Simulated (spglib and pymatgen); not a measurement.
```
CELL_PARAMETERS angstrom
     -1.90019     1.90019     5.50705
      1.90019    -1.90019     5.50705
      1.90019     1.90019    -5.50705
ATOMIC_POSITIONS crystal
  La 0.00000 0.00000 0.00000
  Co 0.75000 0.25000 0.50000
  Co 0.25000 0.75000 0.50000
  P  0.35035 0.35035 0.00000
  P  0.64965 0.64965 0.00000
```

**Question.** Give the reciprocal lattice vectors (with 2π) and the volume of the Brillouin zone.

**Answer.** rows in 1/Å:
```
0.0000  1.6533  0.5705
1.6533  0.0000  0.5705
1.6533  1.6533  0.0000
```

Zone volume 3.119 Å⁻³.

**Question.** Reduce the Γ-centred 16×16×16 Monkhorst–Pack mesh by symmetry and time reversal: how many points are left?

**Answer.** 349 of 4096.

**Question.** Which high-symmetry points and path would a band plot use?

**Answer.** This is not unique; one that fits is the path of Hinuma et al. (seekpath, lattice type tI2): Γ–X, X–P, P–N, N–Γ, Γ–M, M–S, S_0–Γ, X–R, G–M.

```
point       k1      k2       k3
-----  -------  ------  -------
Γ       0.0000  0.0000   0.0000
X       0.0000  0.0000   0.5000
P       0.2500  0.2500   0.2500
N       0.0000  0.5000   0.0000
M       0.5000  0.5000  -0.5000
S       0.2798  0.7202  -0.2798
S_0    -0.2798  0.2798   0.2798
R      -0.0595  0.0595   0.5000
G       0.5000  0.5000  -0.0595
```

Coordinates from mp-4402 of the Materials Project (computed, not measured). (spglib and pymatgen; tolerance 0.01 Å.)
